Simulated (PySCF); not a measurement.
Gas-phase reaction: 2 C₂H₃Cl + 3 CH₃CHF₂ + C₄H₆ (butadiene) ⇌ 2 CH₃Cl + 6 CH₂CHF

Energies from PySCF, thermal terms from the rigid-rotor harmonic-oscillator model, ideal gas at 1 bar. † marks an energy on the PBE0/def2-TZVP geometry and frequencies; other levels use their own. 6-31G* has spherical d functions here. All species are closed-shell singlets.

M06-2X/def2-TZVP† gives ΔH°(298 K) = 339 kJ.

**Question.** What do BLYP/def2-TZVP†, ωB97X-V/def2-TZVP†, HF/6-31G* give?

**Answer.** BLYP/def2-TZVP†: 252 kJ; ωB97X-V/def2-TZVP†: 352 kJ; HF/6-31G*: 349 kJ. For scale, ΔH°(298 K) is 339 kJ at this level, 335 kJ at ωB97M-V/def2-TZVP†, and runs from 252 to 407 kJ over the 20 levels computed.
